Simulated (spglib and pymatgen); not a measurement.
TmAl₂: one structure

Space group Fd-3m, origin choice 1 (No. 227); a = b = c = 7.751 Å, α = β = γ = 90.00°

```tsv
atom	site	symmetry	x	y	z
Tm	8b	-43m	0.5000	0.5000	0.5000
Al	16c	.-3m	0.1250	0.1250	0.1250
```

Problem. List the strongest reflections for neutron radiation (λ = 1.5401 Å).

Solution. Simulated powder pattern, neutron, λ = 1.5401 Å (kinematic, ideal powder, no thermal factors, coherent scattering alone; the 30 strongest lines at most, above 1 %, up to 2θ = 90°):

| 2θ (°) | d (Å) | I/Imax (%) | hkl |
|---|---|---|---|
| 19.82 | 4.475 | 3.9 | (111) |
| 32.64 | 2.741 | 47 | (220) |
| 38.48 | 2.337 | 100 | (311) |
| 40.26 | 2.238 | 20 | (222) |
| 51.32 | 1.778 | 2.0 | (331) |
| 58.25 | 1.582 | 35 | (422) |
| 62.16 | 1.492 | 60 | (511)+(333) |
| 68.38 | 1.370 | 54 | (440) |
| 71.99 | 1.310 | 2.5 | (531) |
| 77.85 | 1.226 | 23 | (620) |
| 81.30 | 1.182 | 32 | (533) |
| 82.44 | 1.169 | 21 | (622) |

Structure: Materials Project mp-858, relaxed with DFT. By spglib and pymatgen, symprec 0.01 Å.
